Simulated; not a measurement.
Al (fcc), cut as (100) film, 6 layers, bare. Cell contents Al6; atoms relaxed. k-points: Γ-centred 16×16×1 mesh; occupations: Fermi-Dirac, 0.050 eV; spin polarisation not allowed. Scalar-relativistic, no spin-orbit coupling.

 The relaxation kept the symmetry of its start, so a lower minimum of less symmetry isn't excluded. The in-plane lattice is held at the bulk value. The smallest surface cell admits no reconstruction.

### Question
Predict the electronic structure (gap or metallic character, levels against vacuum) and energy from the program with PBE.

### Answer

- electronic character: metallic (bands cross the Fermi level)
- work function: 4.25 eV
- excess energy per atom over the reference cells Al2: 0.159 eV/atom
- excess energy per area of one face: 0.93 J/m²
- change of bonding against the cut: none
- number of neighbours within 3.429 Å: 8 for 2 atoms, 12 for 4 atoms
- mean Al-Al distance (least to greatest): 2.863 Å (2.858 to 2.872)
